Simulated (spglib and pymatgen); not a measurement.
## AgAu: one structure

Here is the system:

```cif
data_AgAu
_chemical_formula_sum 'Ag1 Au1'
_space_group_name_H-M_alt 'P 1'
_space_group_IT_number 1
_cell_length_a 5.02113
_cell_length_b 5.02113
_cell_length_c 5.02113
_cell_angle_alpha 33.751
_cell_angle_beta 33.751
_cell_angle_gamma 33.751
loop_
_space_group_symop_operation_xyz
  'x, y, z'
loop_
_atom_site_label
_atom_site_type_symbol
_atom_site_fract_x
_atom_site_fract_y
_atom_site_fract_z
_atom_site_occupancy
Ag1 Ag 0.00000 0.00000 0.00000 1
Au1 Au 0.50000 0.50000 0.50000 1
```

Question: Reduce this cell to its standard setting and name the space group.

Answer: Trigonal, point group -3m, Pearson symbol hR2; the primitive cell holds 2 atoms. Sites, in one of the equivalent choices of origin:

Space group R-3m, hexagonal axes (No. 166); a = 2.9152 Å, b = 2.9152 Å, c = 14.1919 Å, α = 90.00°, β = 90.00°, γ = 120.00°

| atom | site | symmetry | x | y | z |
|---|---|---|---|---|---|
| Ag | 3a | -3m | 0.0000 | 0.0000 | 0.0000 |
| Au | 3b | -3m | 0.0000 | 0.0000 | 0.5000 |

Structure: Materials Project mp-1229092, relaxed with DFT. Analysis: spglib and pymatgen, 0.01 Å.
